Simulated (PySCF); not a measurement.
Proton-shift isomers of Oc1ccccn1. All species are isolated molecules in the gas phase. One relaxed conformer stands for each flexible species; it need not be the lowest. Strings in code marks are SMILES.

The brightest of the four lowest singlets (TDA) from two functionals at the same geometries (PBE0-D4/def2-SVP), both in PySCF: PBE-D3(BJ)/def2-TZVP and B3LYP-D3(BJ)/def2-TZVP. B3LYP has the VWN-RPA correlation part, as in Gaussian. Excitations are Tamm–Dancoff values on a coarser integration grid. The basis has no diffuse functions, so Rydberg states are missing or too high.

```csv
species,B3LYP-D3(BJ)/def2-TZVP (eV)
`c1cc(ncc1)O` (H–O–C–N torsion 0°),5.21
`O=C1CC=CC=N1`,4.93
`O=c1cccc[nH]1`,4.60
```

**Question.** What does PBE-D3(BJ)/def2-TZVP give for each?

**Answer.** 
- `c1cc(ncc1)O` (H–O–C–N torsion 0°): 6.13
- `O=C1CC=CC=N1`: 4.73
- `O=c1cccc[nH]1`: 4.33
Over these rows, drawn at random from the members with no instability flagged (it was tested for open shells, ions and some series alone), PBE minus B3LYP-D3(BJ): mean +0.15 eV, from -0.27 eV to +0.92 eV.
